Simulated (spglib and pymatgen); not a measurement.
## ErAsPt structure problem

A powder of ErAsPt is hexagonal.

Simulated powder pattern, Fe Kα, λ = 1.93735 Å (kinematic, ideal powder, no thermal factors, no anomalous dispersion; the 18 strongest lines at most, above 1 %, up to 2θ = 90°):

```csv
2θ (°),I/Imax (%)
29.65,4.4
30.56,1.3
31.47,17
38.05,1.9
43.10,100
48.97,12
54.31,57
61.57,11
63.10,3.3
64.13,2.6
71.73,24
76.12,3.6
78.58,5.1
86.59,28
88.87,2.5
```

### Question
Index the lines and give the lattice centring and cell parameters.

### Answer
Centring P, a = 4.2447 Å, b = 4.2447 Å, c = 15.1412 Å, α = 90.00°, β = 90.00°, γ = 120.00°. Lines: 29.65° (0004), 30.56° (1 0 -1 0), 31.47° (1 0 -1 1), 38.05° (1 0 -1 3), 43.10° (1 0 -1 4), 48.97° (1 0 -1 5), 54.31° (1 1 -2 0), 61.57° (0008), 63.10° (1 1 -2 4), 64.13° (2 0 -2 1), 71.73° (2 0 -2 4), 76.12° (2 0 -2 5), 78.58° (1 0 -1 9), 86.59° (1 1 -2 8), 88.87° (2 1 -3 1). The structure behind the pattern has space group P6₃/mmc (No. 194); the lines alone need not fix it.

Structure: Materials Project mp-1102478, relaxed with DFT. By spglib and pymatgen, symprec 0.01 Å.
